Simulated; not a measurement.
# What ZrSnO3 (model cell, started as cubic perovskite with Zr in the octahedra) distorts into, part 2 of 3

Which phase does ZrSnO3 (model cell, started as cubic perovskite with Zr in the octahedra) fall into along its unstable mode, and how much energy does it gain?

DFT PBEsol, scalar-relativistic, plane waves, PAW; PAW set soft_1.

So far, highest frequency on the path or at a solved wavevector (cm⁻¹): step 2 (phonons on a q mesh) 845. Also lowest frequency on the path (cm⁻¹): step 2 -204.

The structure was built from a prototype and need not be the compound's stable phase.

## (4) The mode frozen in, largest atomic shift 0.45 Å

The atoms are moved along the unstable eigenvector, the largest shift by 0.45 Å, with the cell fixed.

The input, input.yaml:

```yaml
crystal:
  lattice:
    - [-4.1285276815, 0.0, 0.0]
    - [0.0, -4.1285276815, -4.1285276815]
    - [0.0, -4.1285276815, 4.1285276815]
  atoms:
    - { symbol: Sn, position: [0.0, 0.5, 0.5] }
    - { symbol: Sn, position: [0.0, 0.0, 0.0] }
    - { symbol: Zr, position: [0.5, 0.0, 0.5] }
    - { symbol: Zr, position: [0.5, 0.5, 0.0] }
    - { symbol: O, position: [0.5, 0.1955011526, 0.1955011526] }
    - { symbol: O, position: [0.5, 0.8044988474, 0.8044988474] }
    - { symbol: O, position: [0.5, 0.3044988474, 0.6955011526] }
    - { symbol: O, position: [0.5, 0.6955011526, 0.3044988474] }
    - { symbol: O, position: [0.0, 0.0, 0.5] }
    - { symbol: O, position: [0.0, 0.5, 0.0] }
kpoints:
  mp_grid: { grid: [8, 6, 6] }
hamiltonian:
  xc: pbesol
  pseudopotentials: { kind: paw, paw: { folder: soft_1 }, xc_functional: pbe }
scf:
  occupations: { method: gaussian, width: 0.02 }
output:
  forces: true
  stress: true
  eigenvalues: true
```

Launch:

```console
dft run input.yaml --threads 8 --pin off --max-ram 16384MiB --backend cpu --events-out ev --progress --plain --runs-dir out
```

Numbers of over 12 decimals in the logs are rounded to 6 here.

The program printed:

```text
[...]
Crystal: 10 atoms, lattice volume = 140.739 Å³
Basis set: ecut = 420 eV, 2729 PW (Γ), exchange–correlation on 60×80×80 points (8 copies of the dense FFT grid, shifted against one another)
Bands: 54, of which v1, the nominal top of the filled ones, is band 44 counted from 1 (43 counted from 0)
Symmetry: 16 space group operations
[...]
k-points: 50 of 288
[...]
k-point 0: bands = [... 40 lower, 8.4980, 8.5599, 8.5599, 8.7211, 12.5664, 12.5664, 12.8930, 13.3563, ... 5 higher]
  k-point 1: bands = [... 40 lower, 8.3799, 8.4706, 8.6181, 8.9014, 12.6692, 12.6954, 13.0038, 13.1021, ... 5 higher]
  k-point 2: bands = [... 40 lower, 8.2501, 8.4030, 9.0232, 9.0489, 12.7014, 12.9833, 13.0385, 13.0994, ... 5 higher]
  k-point 49: bands = [... 40 lower, 8.2062, 8.2062, 9.4168, 9.4168, 12.2854, 12.2854, 14.3344, 14.3344, ... 5 higher]
[key lines of the parts left out:]
SCF converged after 8 iterations
Free energy (F): -23530.923227 eV
Fermi energy:    10.675625 eV
P = ⅓ Tr σ = -3.3098 GPa (-33.098 kbar)
```

It took 1.6 s on 8 threads of Intel Xeon 6975P-C (Granite Rapids), shared host; peak memory 0.86 GiB; 11 s of CPU time.

Numbers from this step:

```
pressure                         : -3.310 GPa
gap on the k-mesh                : 1.326 eV
energy from the undistorted cell : -51.59 meV/atom
```

The energy, extrapolated to zero smearing, is -51.59 meV/atom against the undistorted cell.

The run ends at a pressure of -3.31 GPa, with forces up to 0.14 eV/Å.

## (5) Energy along the mode, all amplitudes (two of the runs are shown above)

An imaginary frequency means negative curvature, so the energy should fall and then rise again as anharmonic terms take over.

This step gave:

```yaml
depth_at_the_lowest_point_sampled: 51.59 meV/atom
largest_atomic_shift_at_that_point: 0.45 Å
```

Table of energy from the parent by largest atomic shift:

```tsv
largest atomic shift (Å)	energy from the parent (meV/atom)
0.000	0
0.040	-0.782
0.080	-3.08
0.140	-9.06
0.220	-20.5
0.320	-36.7
0.450	-51.6
0.600	-42.9
```

Displacement at unit largest shift by atom:

```tsv
atom	x (Å)	y (Å)	z (Å)	size
Sn1	0.00	0.00	0.00	0.00
Sn2	0.00	0.00	0.00	0.00
Zr3	0.00	0.00	0.00	0.00
Zr4	0.00	0.00	0.00	0.00
O5	0.00	1.00	0.00	1.00
O6	0.00	-1.00	0.00	1.00
O7	0.00	0.00	-1.00	1.00
O8	0.00	0.00	1.00	1.00
O9	0.00	0.00	0.00	0.00
O10	0.00	0.00	0.00	0.00
```

The lowest of the steps tried is at 0.45 Å, 51.6 meV/atom below the parent; the bottom of the well need not coincide with a step.

## (6) Relaxing from the distorted cell

Starting from the lowest point found, all atoms and the cell are let go, so that strain and other modes of the same symmetry can join in.

input.yaml: that of step 4 with these lines changed.

```diff
@@ -22,3 +22,3 @@
 scf:
-  occupations: { method: gaussian, width: 0.02 }
+  occupations: { method: fixed }
 output:
@@ -27 +27,6 @@
   eigenvalues: true
+relax:
+  adjacent_minimum: "off"
+  f_tol: 0.002
+  max_steps: 120
+  cell: { stress_tol: 0.03 }
```

The program printed:

```text
[...]
Crystal: 10 atoms, lattice volume = 140.739 Å³
Basis set: ecut = 420 eV, 2729 PW (Γ), exchange–correlation on 60×80×80 points (8 copies of the dense FFT grid, shifted against one another)
Bands: 54, of which v1, the nominal top of the filled ones, is band 44 counted from 1 (43 counted from 0)
Symmetry: 16 space group operations
[...]
k-points: 50 of 288
[...]
SCF iter   1: F=—  HF=-23531.808907 eV  |F-HF|=—  |Δ(HF+E_count)|=         —  Δρ=4.89e-2  dr2=3.60e0  ethr=3.10e-3  ⟨swp⟩=4.8  Hψ=8835  notcnv=0  defer=322
[...]
SCF iter   9: F=-23530.923227 eV  HF=-23530.923227 eV  |F-HF|=8.73e-10  |Δ(HF+E_count)|=   3.54e-7  Δρ=3.62e-6  dr2=1.80e-8  ethr=1.14e-10  ⟨swp⟩=10.4  Hψ=15149  notcnv=0
SCF 1 converged in 9 iterations: F = -23530.923227 eV  dr2 = 1.80e-8
[...]
relax step   1: F+E_penalty+E_count = -23530.92322680 eV  Δ(F+E_penalty+E_count) = +0.000e0 eV  max|allowed force component| = 1.400e-1 eV/Å  Δτ_max = 0.0000 Å  P = -3.310 GPa  Ω = 140.739 Å³  (9 SCF iters, dr2 threshold 1.00e-7 eV, accepted)
Crystal: 10 atoms, lattice volume = 135.075 Å³
Basis set: ecut = 420 eV, 2649 PW (Γ), exchange–correlation on 60×80×80 points (8 copies of the dense FFT grid, shifted against one another)
[...]
iter 1 solved again at ethr=5.47e-5 eV; its pass at ethr=3.10e-3 eV (dr2=4.81e-2 eV) is discarded
[...]
SCF iter   7: F=-23531.019282 eV  HF=-23531.019282 eV  |F-HF|=2.97e-8  |Δ(HF+E_count)|=   9.00e-7  Δρ=8.06e-6  dr2=7.11e-8  ethr=1.14e-9  ⟨swp⟩=12.3  Hψ=14453  notcnv=0
SCF 2 converged in 7 iterations: F = -23531.019282 eV  dr2 = 7.11e-8
relax step   2: F+E_penalty+E_count = -23531.01928202 eV  Δ(F+E_penalty+E_count) = -9.606e-2 eV  max|allowed force component| = 3.672e-2 eV/Å  Δτ_max = 0.0799 Å  P = +2.368 GPa  Ω = 135.075 Å³  energy of the carried Pulay correction = +1.155e-2 eV  (7 SCF iters, dr2 threshold 1.00e-6 eV, accepted)
Crystal: 10 atoms, lattice volume = 136.584 Å³
Basis set: ecut = 420 eV, 2665 PW (Γ), exchange–correlation on 60×80×80 points (8 copies of the dense FFT grid, shifted against one another)
[...]
SCF iter   6: F=-23531.030847 eV  HF=-23531.030847 eV  |F-HF|=3.58e-8  |Δ(HF+E_count)|=   2.05e-7  Δρ=9.14e-6  dr2=8.79e-8  ethr=1.14e-9  ⟨swp⟩=9.1  Hψ=14914  notcnv=0
SCF 3 converged in 6 iterations: F = -23531.030847 eV  dr2 = 8.79e-8
relax step   3: F+E_penalty+E_count = -23531.03084733 eV  Δ(F+E_penalty+E_count) = -1.157e-2 eV  max|allowed force component| = 1.371e-3 eV/Å  Δτ_max = 0.0034 Å  P = +0.233 GPa  Ω = 136.584 Å³  energy of the carried Pulay correction = +8.424e-3 eV  (6 SCF iters, dr2 threshold 1.00e-6 eV, accepted)
[...]
relax step   4: F+E_penalty+E_count = -23531.03144371 eV  Δ(F+E_penalty+E_count) = -5.964e-4 eV  max|allowed force component| = 1.010e-2 eV/Å  Δτ_max = 0.0037 Å  P = -0.021 GPa  Ω = 136.704 Å³  energy of the carried Pulay correction = +8.176e-3 eV  (4 SCF iters, dr2 threshold 1.00e-6 eV, accepted)
[...]
relax step   5: F+E_penalty+E_count = -23531.03161070 eV  Δ(F+E_penalty+E_count) = -1.670e-4 eV  max|allowed force component| = 3.065e-3 eV/Å  Δτ_max = 0.0018 Å  P = +0.026 GPa  Ω = 136.672 Å³  energy of the carried Pulay correction = +8.242e-3 eV  (5 SCF iters, dr2 threshold 6.50e-8 eV, accepted)
[...]
relax step   6: F+E_penalty+E_count = -23531.03158051 eV  Δ(F+E_penalty+E_count) = +3.019e-5 eV  max|allowed force component| = 9.078e-5 eV/Å  Δτ_max = 0.0004 Å  P = -0.001 GPa  Ω = 136.690 Å³  energy of the carried Pulay correction = +8.205e-3 eV  (4 SCF iters, dr2 threshold 4.39e-9 eV, accepted)
[...]
relax step   7: F+E_penalty+E_count = -23531.02532359 eV  Δ(F+E_penalty+E_count) = +6.257e-3 eV  max|allowed force component| = 8.227e-5 eV/Å  Δτ_max = 0.0000 Å  P = -0.095 GPa  Ω = 136.690 Å³  stress off target by 1.31e-1 GPa  SCF on the basis re-selected at this cell (its energy is not comparable with the rows above)  (7 SCF iters)
[...]
relax step   8: F+E_penalty+E_count = -23531.02557663 eV  Δ(F+E_penalty+E_count) = -2.530e-4 eV  max|allowed force component| = 3.407e-4 eV/Å  Δτ_max = 0.0012 Å  P = +0.005 GPa  Ω = 136.591 Å³  energy of the carried Pulay correction = +2.056e-4 eV  (5 SCF iters, dr2 threshold 4.31e-8 eV, accepted)
[...]
SCF iter   6: F=-23531.025435 eV  HF=-23531.025435 eV  |F-HF|=3.64e-12  |Δ(HF+E_count)|=  2.91e-11  Δρ=1.40e-7  dr2=2.13e-11  ethr=1.00e-12  ⟨swp⟩=11.2  Hψ=12369  notcnv=0
SCF 9 converged in 6 iterations: F = -23531.025435 eV  dr2 = 2.13e-11
relax step   9: F+E_penalty+E_count = -23531.02543482 eV  Δ(F+E_penalty+E_count) = +1.418e-4 eV  max|allowed force component| = 3.461e-4 eV/Å  Δτ_max = 0.0000 Å  P = +0.004 GPa  Ω = 136.591 Å³  stress off target by 4.97e-3 GPa  SCF on the basis re-selected at this cell (its energy is not comparable with the rows above)  (6 SCF iters)
[...]
SCF converged after 6 iterations
Free energy (F): -23531.025435 eV
[...]
Internal energy: -23531.025435 eV  (E = F + TS)
E sigma→0 (E₀):  -23531.025435 eV
Fermi energy:    10.602407 eV
[...]
--- Forces (eV/Å), atoms counted from 1 ---
  atom   1  Sn     0.00000000     0.00000000     0.00000000
  atom   2  Sn     0.00000000     0.00000000     0.00000000
  atom   3  Zr    -0.00000000    -0.00000000    -0.00000000
  atom   4  Zr     0.00000000     0.00000000     0.00000000
  atom   5  O      0.00000000    -0.00034613    -0.00000000
  atom   6  O     -0.00000000     0.00034613     0.00000000
  atom   7  O     -0.00000000    -0.00000000     0.00034613
  atom   8  O     -0.00000000     0.00000000    -0.00034613
  atom   9  O      0.00000000     0.00000000    -0.00000000
  atom  10  O     -0.00000000    -0.00000000     0.00000000
  max |Σ_I F_I| component: 8.13e-19 eV/Å
--- Stress (GPa, compression-positive) ---
        0.004970       0.000000      -0.000000
        0.000000       0.003082       0.000000
       -0.000000       0.000000       0.003082
  P = ⅓ Tr σ = 0.0037 GPa (0.037 kbar)
--- Band table (eV; the first three rows and the last of 50) ---
  k-point 0: bands = [... 40 lower, 8.8053, 8.9935, 9.0368, 9.0368, 12.9548, 12.9548, 13.5011, 14.0410, ... 6 higher]
  k-point 1: bands = [... 40 lower, 8.7773, 8.8703, 9.0401, 9.2748, 13.0549, 13.0945, 13.6129, 13.7470, ... 6 higher]
  k-point 2: bands = [... 40 lower, 8.7089, 8.7161, 9.5229, 9.5273, 13.2681, 13.3729, 13.4654, 13.6869, ... 6 higher]
  k-point 49: bands = [... 40 lower, 8.7133, 8.7133, 10.0355, 10.0355, 12.6932, 12.6932, 14.9095, 14.9095, ... 6 higher]
--- Relaxed structure (7 steps of the walk, 7 accepted, 2 SCFs on fresh bases) ---
  F+E_penalty+E_count = -23531.02543482 eV   max|allowed force component| = 3.461e-4 eV/Å   (the final SCF, on the basis selected at the relaxed cell)
  cell:  # Å, volume = 136.5914 Å³
    - [-4.168724, 0, 0]
    - [0, -4.047577, -4.047577]
    - [0, -4.047577, 4.047577]
  atoms:
    - { symbol: Sn, position: [0, 0.5, 0.5] }
    - { symbol: Sn, position: [0, -3.361437509551182e-19, -3.4139599706379187e-19] }
    - { symbol: Zr, position: [0.5, 0.0, 0.5] }
    - { symbol: Zr, position: [0.5, 0.5, 0.0] }
    - { symbol: O, position: [0.5, 0.184987, 0.184987] }
    - { symbol: O, position: [0.5, 0.815013, 0.815013] }
    - { symbol: O, position: [0.5, 0.315013, 0.684987] }
    - { symbol: O, position: [0.5, 0.684987, 0.315013] }
    - { symbol: O, position: [0, 0.0, 0.5] }
    - { symbol: O, position: [0, 0.5, 0.0] }
```

Wall time 16 s (8 threads); peak memory 0.91 GiB; 1.8 min of CPU time.

Relaxation path:

```tsv
step	energy less that of the first step (eV)	largest force component (eV/Å)	pressure (GPa)	volume (Å³)
1	0.0000	0.1400	-3.31	140.74
2	-0.0961	0.0367	2.37	135.07
3	-0.1076	0.0014	0.23	136.58
4	-0.1082	0.0101	-0.02	136.70
5	-0.1084	0.0031	0.03	136.67
6	-0.1084	0.0001	0.00	136.69
7*	-0.1021	0.0001	-0.10	136.69
8	-0.1024	0.0003	0.01	136.59
9*	-0.1022	0.0003	0.00	136.59
```

Relaxation steps marked * repeat the geometry before them on a plane-wave basis chosen anew for their cell, so energy and pressure can jump there.

The run keeps the 16 symmetry operations that it works with, so distortions that break them were not tested.

```tsv
cell as run	before	after	change
a (Å)	4.129	4.169	+1.0 %
b (Å)	5.839	5.724	-2.0 %
c (Å)	5.839	5.724	-2.0 %
volume (Å³/atom)	14.07	13.66	-2.9 %
```

The atoms that moved most (Å, as changes of fractional coordinates times the final cell):

```tsv
atom	dx	dy	dz	length
O6	0.000	-0.085	0.000	0.085
O8	0.000	0.000	0.085	0.085
O5	0.000	0.085	0.000	0.085
O7	0.000	0.000	-0.085	0.085
```

Final coordinates:

```cif
data_structure
_symmetry_space_group_name_H-M 'P 1'
_symmetry_Int_Tables_number 1
_cell_length_a 4.1687
_cell_length_b 5.7241
_cell_length_c 5.7241
_cell_angle_alpha 90.000
_cell_angle_beta 90.000
_cell_angle_gamma 90.000
_cell_volume 136.59
loop_
_atom_site_label
_atom_site_type_symbol
_atom_site_fract_x
_atom_site_fract_y
_atom_site_fract_z
_atom_site_occupancy
Sn1 Sn 0.00000 0.50000 0.50000 1
Sn2 Sn 0.00000 0.00000 0.00000 1
Zr3 Zr 0.50000 0.00000 0.50000 1
Zr4 Zr 0.50000 0.50000 0.00000 1
O5 O 0.50000 0.18499 0.18499 1
O6 O 0.50000 0.81501 0.81501 1
O7 O 0.50000 0.31501 0.68499 1
O8 O 0.50000 0.68499 0.31501 1
O9 O 0.00000 0.00000 0.50000 1
O10 O 0.00000 0.50000 0.00000 1
```

Numbers from this step:

```yaml
pressure: 0.003711 GPa
gap_on_the_k_mesh: 1.213 eV
volume_per_atom: 13.66 Å³
```

The distorted start has space group P4/mbm; the relaxation ends in P4/mbm.

## (7) The new phase in its own primitive cell

The relaxed structure is symmetrised, reduced to its primitive cell and relaxed tightly, as its phonons need.

The input, input.yaml:

```yaml
crystal:
  lattice:
    - [5.724138708, 0.0, 0.0]
    - [0.0, 5.724138708, 0.0]
    - [0.0, 0.0, 4.1687243138]
  atoms:
    - { symbol: Sn, position: [0.5, 0.0, 0.0] }
    - { symbol: Sn, position: [0.0, 0.5, 0.0] }
    - { symbol: Zr, position: [0.0, 0.0, 0.5] }
    - { symbol: Zr, position: [0.5, 0.5, 0.5] }
    - { symbol: O, position: [0.1849868742, 0.6849868742, 0.5] }
    - { symbol: O, position: [0.8150131258, 0.3150131258, 0.5] }
    - { symbol: O, position: [0.3150131258, 0.1849868742, 0.5] }
    - { symbol: O, position: [0.6849868742, 0.8150131258, 0.5] }
    - { symbol: O, position: [0.0, 0.0, 0.0] }
    - { symbol: O, position: [0.5, 0.5, 0.0] }
kpoints:
  mp_grid: { grid: [6, 6, 8] }
hamiltonian:
  xc: pbesol
  pseudopotentials: { kind: paw, paw: { folder: soft_1 }, xc_functional: pbe }
scf:
  occupations: { method: fixed }
output:
  forces: true
  stress: true
  eigenvalues: true
relax:
  adjacent_minimum: "off"
  f_tol: 0.001
  max_steps: 60
  cell: { stress_tol: 0.01 }
```

The program printed:

```text
[...]
Crystal: 10 atoms, lattice volume = 136.591 Å³
Basis set: ecut = 420 eV, 2665 PW (Γ), exchange–correlation on 80×80×60 points (8 copies of the dense FFT grid, shifted against one another)
Bands: 54, of which v1, the nominal top of the filled ones, is band 44 counted from 1 (43 counted from 0)
Symmetry: 16 space group operations
[...]
k-points: 50 of 288
[...]
- { symbol: Sn, position: [0.0, 0.500000, 0.0] }
    - { symbol: Zr, position: [0.0, 0.0, 0.5] }
    - { symbol: Zr, position: [0.500000, 0.500000, 0.5] }
    - { symbol: O, position: [0.184987, 0.684987, 0.5] }
    - { symbol: O, position: [0.815013, 0.315013, 0.5] }
    - { symbol: O, position: [0.315013, 0.184987, 0.5] }
    - { symbol: O, position: [0.684987, 0.815013, 0.5] }
    - { symbol: O, position: [0.0, 0.0, 0.0] }
    - { symbol: O, position: [0.500000, 0.500000, 0.0] }
[key lines of the parts left out:]
SCF converged after 7 iterations
Free energy (F): -23531.025435 eV
Fermi energy:    10.602408 eV
P = ⅓ Tr σ = 0.0037 GPa (0.037 kbar)
```

It took 3.9 s on 8 threads; peak memory 0.87 GiB.

Little changed from the start: no atom moved by 0.005 Å and no cell edge by 0.1 %.

This step gave:

| Property | Result |
| --- | --- |
| direct gap on mesh | 1.454 eV |

The largest force component left is 0.24 meV/Å and the pressure is 0.004 GPa, within the tolerances set. The cell now holds 13.66 Å³/atom.

(Part 2 of 3 ends here.)

[Logs are printed without paths, hosts, clocks, repeated set-up lines and the standing remarks that a program may print on its own settings, such as how far it seeks lower states.]

[Hosts, paths, dates, database ids (printed as entryN), source tags and the programs' standing remarks are cut or masked in the printed files.]
